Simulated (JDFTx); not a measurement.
An input for JDFTx (a modified build) (YTl3(100), CANDLE, water, 1 M KCl; bohr, hartree) and the course of its log:

```
lattice \
  8.9399919394 0.0000000000 0.0000000000 \
  0.0000000000 8.9399919394 0.0000000000 \
  0.0000000000 0.0000000000 39.1173307798
coords-type Lattice
ion Tl 0.5000000000 0.5000000000 -0.1293651458 0
ion Tl 0.5000000000 0.0000000000 0.0000000000 0
ion Tl 0.0000000000 0.5000000000 0.0000000000 0
ion Tl 0.5000000000 0.5000000000 0.1293651458 0
ion Y 0.0000000000 0.0000000000 -0.1075667919 0
ion Y 0.0000000000 0.0000000000 0.1075667919 0
ion-species pseudo/tl_pbe_v1.2.upf
ion-species pseudo/y_pbe_v1.4.upf
elec-cutoff 20 100
elec-ex-corr gga-PBE
coulomb-interaction Slab 001
coulomb-truncation-embed 0 0 0
kpoint-folding 6 6 1
elec-smearing Fermi 0.01
elec-n-bands 49
target-mu -0.084156
electronic-scf nIterations 100 energyDiffThreshold 1e-07
fluid LinearPCM
pcm-variant CANDLE
fluid-solvent H2O
fluid-cation K+ 1
fluid-anion Cl- 1
fluid-minimize nIterations 400 knormThreshold 1e-12
wavefunction read f0.wfns
elec-initial-eigenvals f0.eigenvals
elec-initial-fillings read f0.fillings
fluid-initial-state f0.fluidState
dump-name f0_u0.$VAR
dump End State Ecomponents EigStats BandEigs Forces ElecDensity IonicPositions Fillings Kpoints Dtot FluidDebug BoundCharge FluidDensity
```

```
[one cycle in 5 is shown, and the last three; fluid-solver lines are left out]
	FillingsUpdate:  mu: -0.084156000  nElectrons: 76.295302
SCF: Cycle:  0   G: -274.717292077518721   dG: +2.598e-01   |Residual|: 7.383e-02   |deigs|: 4.635e-06
	FillingsUpdate:  mu: -0.084156000  nElectrons: 74.699885
SCF: Cycle:  5   G: -274.972286990522434   dG: +2.300e-03   |Residual|: 1.998e-02   |deigs|: 4.948e-04
	FillingsUpdate:  mu: -0.084156000  nElectrons: 75.664943
SCF: Cycle: 10   G: -274.839405373980412   dG: -1.953e-01   |Residual|: 5.661e-02   |deigs|: 7.095e-03
	FillingsUpdate:  mu: -0.084156000  nElectrons: 74.795971
SCF: Cycle: 15   G: -274.952389259699146   dG: -9.327e-02   |Residual|: 2.738e-02   |deigs|: 6.645e-03
	FillingsUpdate:  mu: -0.084156000  nElectrons: 77.048974
SCF: Cycle: 20   G: -274.590055674475138   dG: +3.764e-01   |Residual|: 8.210e-02   |deigs|: 2.498e-02
	FillingsUpdate:  mu: -0.084156000  nElectrons: 74.089463
SCF: Cycle: 25   G: -274.973552142744779   dG: +6.995e-04   |Residual|: 1.161e-02   |deigs|: 6.222e-04
	FillingsUpdate:  mu: -0.084156000  nElectrons: 74.602903
SCF: Cycle: 30   G: -274.978019037216029   dG: -2.871e-02   |Residual|: 1.371e-02   |deigs|: 4.351e-03
	FillingsUpdate:  mu: -0.084156000  nElectrons: 75.106941
SCF: Cycle: 35   G: -274.944213051052202   dG: +3.076e-04   |Residual|: 3.271e-02   |deigs|: 2.409e-04
	FillingsUpdate:  mu: -0.084156000  nElectrons: 75.033322
SCF: Cycle: 40   G: -274.905827831118017   dG: -1.551e-02   |Residual|: 4.134e-02   |deigs|: 1.412e-03
	FillingsUpdate:  mu: -0.084156000  nElectrons: 75.932692
SCF: Cycle: 45   G: -274.864075573520608   dG: +1.051e-01   |Residual|: 5.100e-02   |deigs|: 7.729e-03
	FillingsUpdate:  mu: -0.084156000  nElectrons: 74.147901
SCF: Cycle: 50   G: -274.963473471559723   dG: -1.277e-02   |Residual|: 1.526e-02   |deigs|: 3.465e-03
	FillingsUpdate:  mu: -0.084156000  nElectrons: 74.121124
SCF: Cycle: 55   G: -274.976527742404130   dG: -7.453e-03   |Residual|: 7.455e-03   |deigs|: 2.401e-03
	FillingsUpdate:  mu: -0.084156000  nElectrons: 75.143326
SCF: Cycle: 60   G: -274.902912424304020   dG: +2.320e-02   |Residual|: 4.166e-02   |deigs|: 1.602e-03
	FillingsUpdate:  mu: -0.084156000  nElectrons: 74.393372
SCF: Cycle: 65   G: -274.972853499068549   dG: -3.983e-01   |Residual|: 1.280e-02   |deigs|: 2.094e-02
	FillingsUpdate:  mu: -0.084156000  nElectrons: 74.782060
SCF: Cycle: 70   G: -274.974578399526138   dG: -2.420e-02   |Residual|: 1.900e-02   |deigs|: 3.362e-03
	FillingsUpdate:  mu: -0.084156000  nElectrons: 75.956927
SCF: Cycle: 75   G: -274.868364077106321   dG: +1.107e-01   |Residual|: 5.057e-02   |deigs|: 1.190e-02
	FillingsUpdate:  mu: -0.084156000  nElectrons: 74.915886
SCF: Cycle: 80   G: -274.964707152533151   dG: +7.677e-04   |Residual|: 2.441e-02   |deigs|: 4.412e-04
	FillingsUpdate:  mu: -0.084156000  nElectrons: 74.473820
SCF: Cycle: 85   G: -274.973301648781899   dG: -7.483e-02   |Residual|: 1.388e-02   |deigs|: 7.277e-03
	FillingsUpdate:  mu: -0.084156000  nElectrons: 74.947365
SCF: Cycle: 90   G: -274.956083062952473   dG: -2.908e-02   |Residual|: 2.699e-02   |deigs|: 3.663e-03
	FillingsUpdate:  mu: -0.084156000  nElectrons: 75.600060
SCF: Cycle: 95   G: -274.785018115628134   dG: -5.262e-03   |Residual|: 6.447e-02   |deigs|: 6.448e-04
	FillingsUpdate:  mu: -0.084156000  nElectrons: 75.386334
SCF: Cycle: 97   G: -274.818140970737147   dG: -3.513e-02   |Residual|: 5.877e-02   |deigs|: 1.848e-03
	FillingsUpdate:  mu: -0.084156000  nElectrons: 75.401349
SCF: Cycle: 98   G: -274.817020802919899   dG: +1.120e-03   |Residual|: 5.896e-02   |deigs|: 1.553e-04
	FillingsUpdate:  mu: -0.084156000  nElectrons: 75.640953
SCF: Cycle: 99   G: -274.783626450061263   dG: +3.339e-02   |Residual|: 6.481e-02   |deigs|: 1.945e-03
SCF: None of the convergence criteria satisfied after 100 iterations.
IonicMinimize: Iter:   0  G: -274.783626450061263  |grad|_K:  0.000e+00
IonicMinimize: Converged (|grad|_K<1.000000e-04).
```

This run gave no converged result. The electronic loop ended without meeting its threshold, so the last energy, electron count and forces aren't results.
